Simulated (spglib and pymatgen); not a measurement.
Space group P2₁/c (No. 14); a = 6.5060 Å, b = 10.3374 Å, c = 12.7959 Å, α = 90.00°, β = 110.66°, γ = 90.00°

```tsv
atom	site	symmetry	x	y	z
Cs	4e	1	0.7150	0.2289	0.1084
Cs	4e	1	0.2785	0.9983	0.1346
Na	4e	1	0.3880	0.2441	0.3012
Na	4e	1	0.0871	0.4740	0.2060
Na	4e	1	0.3602	0.5084	0.0684
Tl	4e	1	0.0993	0.2193	0.4366
O	4e	1	0.2227	0.3094	0.1190
O	4e	1	0.2227	0.4022	0.3918
O	4e	1	0.2491	0.6776	0.1561
O	4e	1	0.2669	0.0588	0.3768
```

### Question
Treat the ions as point charges Cs +1, Na +1, Tl +3, O -2: what are the Madelung potentials and the lattice sum per formula unit?

### Answer
Ewald energy -144.81 eV per Cs2Na3TlO4 (-13972 kJ/mol). Potentials: Cs (4e at 0.715, 0.229, 0.108) -7.61 V, Cs (4e at 0.279, 0.998, 0.135) -7.72 V, Na (4e at 0.388, 0.244, 0.301) -12.70 V, Na (4e at 0.087, 0.474, 0.206) -12.35 V, Na (4e at 0.360, 0.508, 0.068) -12.12 V, Tl (4e) -27.63 V, O (4e at 0.223, 0.309, 0.119) 19.46 V, O (4e at 0.223, 0.402, 0.392) 18.78 V, O (4e at 0.249, 0.678, 0.156) 19.46 V, O (4e at 0.267, 0.059, 0.377) 19.41 V (zero of potential: the cell average). This is the point-charge term alone, without repulsion, polarisation or covalency.

Structure: Materials Project mp-562541, relaxed with DFT. By spglib and pymatgen, symprec 0.01 Å.
